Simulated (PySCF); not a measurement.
C₂H₃BO₃, SMILES C1OB(C1=O)O. Coordinates come from a PBE0-D3(BJ)/def2-SVP optimisation. The structure was generated by enumeration, and PubChem lists no compound with its InChIKey, so it may never have been made. Other conformers were not sampled.

Computed equilibrium geometry at PBE0-D3(BJ)/def2-SVP (PySCF confirms it by a frequency run) as Cartesian coordinates in Å, and its point group (one conformer of several):
point group Cs.
```xyz
9

O      1.3049     1.6101     0.0000
C      0.4217     0.8035     0.0000
C     -1.1146     0.9269     0.0000
O     -1.2705    -0.5094     0.0000
B      0.0716    -0.7886     0.0000
O      0.6287    -2.0050     0.0000
H     -1.5482     1.3885     0.9027
H     -1.5482     1.3885    -0.9027
H      1.5905    -1.9828     0.0000
```
Charge 0, spin multiplicity 1.
